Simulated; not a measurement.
Reaction (SMILES): C=C[Se]C(C)C -> [SeH]C1CCCC1 [cyclopentaneselenol]

Wanted: isomerisation energy (electronic), in kcal/mol. Set-up: six Cartesian d functions in 6-31G* and its kin unless marked 5d; no spin-orbit coupling; no dispersion term unless named; non-relativistic. First-principles rows: single points at B3LYP-D3(BJ) geometries.

```
species       coefficient  E at B3LYP/6-31G*, Eh  E at PBE0/def2-TZVPD, Eh
------------  -----------  ------------------------------  ---------------------------------
C=C[Se]C(C)C           -1                     -2597.82329                        -2597.62133
[SeH]C1CCCC1           +1                     -2597.84589                        -2597.65022
```

 1 Eh = 627.5095 kcal/mol.

Task: Work the quantity out at each level.

Result: 
- B3LYP/6-31G*: the sum of coefficient times E is -0.02260 Eh, or -14.18 kcal/mol. Result: -14.2 kcal/mol.
- PBE0/def2-TZVPD: the sum of coefficient times E is -0.02889 Eh, or -18.13 kcal/mol. Result: -18.1 kcal/mol.
